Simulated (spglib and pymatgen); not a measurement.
# GdCoSi3 structure problem

```
CELL_PARAMETERS angstrom
     -2.03585     2.03585     4.81820
      2.03585    -2.03585     4.81820
      2.03585     2.03585    -4.81820
ATOMIC_POSITIONS crystal
  Gd 0.00244 0.00244 0.00000
  Co 0.66118 0.66118 0.00000
  Si 0.42978 0.42978 0.00000
  Si 0.26180 0.76180 0.50000
  Si 0.76180 0.26180 0.50000
```

Question: Compute the reciprocal basis b1, b2, b3 (a_i·b_j = 2π δ_ij).

Answer: rows in 1/Å:
```
0.0000  1.5431  0.6520
1.5431  0.0000  0.6520
1.5431  1.5431  0.0000
```

Zone volume 3.105 Å⁻³.

Question: Reduce the Γ-centred 11×11×11 Monkhorst–Pack mesh by symmetry and time reversal: how many points are left?

Answer: 126 of 1331.

The structure is the DFT-relaxed one (GGA, GGA+U or r2SCAN) of Materials Project entry mp-1069379. By spglib and pymatgen, symprec 0.01 Å.
